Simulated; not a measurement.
Species: C2H2, net charge 0, singlet state. 
Coordinates optimised at B3LYP-D3(BJ)/def2-TZVP:
```xyz
4

C      0.0080     0.0026    -0.4744
C     -0.0137    -0.0045     0.8162
H      0.9085     0.2952    -1.0090
H     -0.8741    -0.2838    -1.0421
```

Computed values are from the program. Valence correlation only, unless marked. Open shells are spin-unrestricted. No spin-orbit coupling. No relativistic terms. CBS marks a two-point X^-3 extrapolation of the correlation energy; Hartree-Fock from the larger set.

| Quantity | Result |
|---|---|
| atomisation energy De | 1498.2 kJ/mol at CCSD(T)/CBS(aug-cc-pVTZ,aug-cc-pVQZ) |
| vertical electron affinity (to the doublet; negative means unbound) | 0.33 eV at CCSD(T)/CBS(def2-TZVPPD,def2-QZVPPD) |
| total energy | -77.1494 Eh at CCSD(T)/CBS(aug-cc-pVTZ,aug-cc-pVQZ) |
| dipole moment | 2.41 D at CCSD(T)/aug-cc-pVDZ |
| T1 diagnostic | 0.017 at CCSD/aug-cc-pVQZ |

The Hartree-Fock reference is unstable (checked in the largest basis), which strains HF and MP2.
